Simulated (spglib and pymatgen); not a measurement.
Film: Tb2InPd2, P4/mbm (No. 127), a = b = 7.7554 Å, c = 3.6664 Å, α = β = γ = 90.00°.

Substrate: MgO, Fm-3m (No. 225), a = b = c = 4.1940 Å, α = β = γ = 90.00°; face (001).

**Question.** How well do low-index faces of Tb2InPd2 match MgO (001)? Give a small common cell within about 3 % in length and 1 % in angle.

**Answer.** Several could match; the one computed here: lattice matching after Zur and McGill, cells up to 250 Å², about 3 % in length and 1 % in angle, strain as put on the film; geometry alone, chemistry at the interface ignored.

| film face | film meshes | substrate meshes | area (Å²) | side 1 (Å) | side 2 (Å) | angle (°) | strain 1 (%) | strain 2 (%) |
|---|---|---|---|---|---|---|---|---|
| (001) | 2 | 13 | 114.3 | 10.69 | 10.69 | 90.0 | -2.5 | -2.5 |
| (100) | 7 | 22 | 193.5 | 8.39 | 23.16 | 84.8 | -2.2 | -0.7 |
| (110) | 3 | 13 | 114.3 | 10.69 | 10.69 | 90.0 | -2.5 | -2.8 |
| (101) | none | – | – | – | – | – | – | – |

MgO: Structure: Materials Project mp-1265, relaxed with DFT.

Structure: Materials Project mp-21052, relaxed with DFT. Worked out with spglib and pymatgen to 0.01 Å.
